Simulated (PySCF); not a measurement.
Gas-phase reaction: 2 (CH3)3N → 2 NH3 + 3 C2H2 (acetylene) + 3 H2

Method: PySCF energies plus ideal-gas RRHO corrections (1 bar). † marks an energy on the PBE0/def2-TZVP geometry and frequencies. MP2 freezes the core. All species are closed-shell singlets. MP2 isn't extrapolated to the basis-set limit.

LDA/def2-TZVP† gives ΔH°(298 K) = 947 kJ.

Problem. What do MP2/def2-SVP†, PBE/def2-TZVP†, r2SCAN/def2-TZVP† give?

Solution. MP2/def2-SVP†: 736 kJ; PBE/def2-TZVP†: 710 kJ; r2SCAN/def2-TZVP†: 727 kJ. For scale, ΔH°(298 K) is 947 kJ at this level, 699 kJ at ωB97M-V/def2-TZVP†, and runs from 544 to 1002 kJ over the 19 levels computed.
